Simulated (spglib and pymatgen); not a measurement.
## La3GaCoS7: a form to analyse

Space group P6₃ (No. 173); a = b = 10.165 Å, c = 5.978 Å, α = β = 90.00°, γ = 120.00°

```json
[
 {"atom": "La", "site": "6c", "symmetry": "1", "x": "0.1403", "y": "0.3703", "z": "0.2192"},
 {"atom": "Ga", "site": "2b", "symmetry": "3..", "x": "0.6667", "y": "0.3333", "z": "0.1389"},
 {"atom": "Co", "site": "2a", "symmetry": "3..", "x": "0.0000", "y": "0.0000", "z": "0.0018"},
 {"atom": "S", "site": "6c", "symmetry": "1", "x": "0.2217", "y": "0.1367", "z": "0.2594"},
 {"atom": "S", "site": "6c", "symmetry": "1", "x": "0.0954", "y": "0.5788", "z": "0.4921"},
 {"atom": "S", "site": "2b", "symmetry": "3..", "x": "0.3333", "y": "0.6667", "z": "0.0138"}
]
```

Question: Compute the powder pattern for Cu Kα1 radiation (λ = 1.54056 Å).

Answer: Simulated powder pattern, Cu Kα1, λ = 1.54056 Å (kinematic, ideal powder, no thermal factors, no anomalous dispersion; the 30 strongest lines at most, above 1 %, up to 2θ = 90°):

| 2θ (°) | I/Imax (%) | hkl |
|---|---|---|
| 10.04 | 8.4 | (1 0 -1 0) |
| 17.92 | 19 | (1 0 -1 1) |
| 20.16 | 11 | (2 0 -2 0) |
| 22.95 | 24 | (1 1 -2 1) |
| 25.10 | 100 | (2 0 -2 1) |
| 26.77 | 24 | (1 2 -3 0)+(2 1 -3 0) |
| 29.87 | 16 | (0002) |
| 30.73 | 9.9 | (2 1 -3 1)+(1 2 -3 1) |
| 34.00 | 30 | (3 0 -3 1) |
| 34.79 | 19 | (1 1 -2 2) |
| 35.29 | 39 | (2 2 -4 0) |
| 36.30 | 40 | (2 0 -2 2) |
| 36.78 | 20 | (1 3 -4 0)+(3 1 -4 0) |
| 39.85 | 31 | (3 1 -4 1)+(1 3 -4 1) |
| 40.53 | 22 | (1 2 -3 2)+(2 1 -3 2) |
| 43.80 | 12 | (4 0 -4 1) |
| 46.89 | 8.8 | (2 2 -4 2) |
| 47.28 | 9.8 | (4 1 -5 0)+(1 4 -5 0) |
| 47.48 | 9.7 | (3 2 -5 1)+(2 3 -5 1) |
| 48.08 | 14 | (3 1 -4 2)+(1 3 -4 2) |
| 49.82 | 21 | (1 4 -5 1)+(4 1 -5 1) |
| 50.21 | 16 | (2 0 -2 3) |
| 51.52 | 7.4 | (4 0 -4 2) |
| 56.40 | 6.7 | (3 3 -6 1) |
| 59.86 | 12 | (3 1 -4 3)+(1 3 -4 3) |
| 66.89 | 10 | (5 1 -6 2)+(1 5 -6 2) |
| 67.69 | 7.4 | (1 4 -5 3)+(4 1 -5 3) |
| 72.04 | 12 | (6 1 -7 1)+(1 6 -7 1) |
| 72.50 | 8.5 | (3 4 -7 2)+(4 3 -7 2) |
| 87.55 | 7.0 | (1 6 -7 3)+(6 1 -7 3) |

The structure is the DFT-relaxed one (GGA, GGA+U or r2SCAN) of Materials Project entry mp-1191572. Analysis: spglib and pymatgen, 0.01 Å.
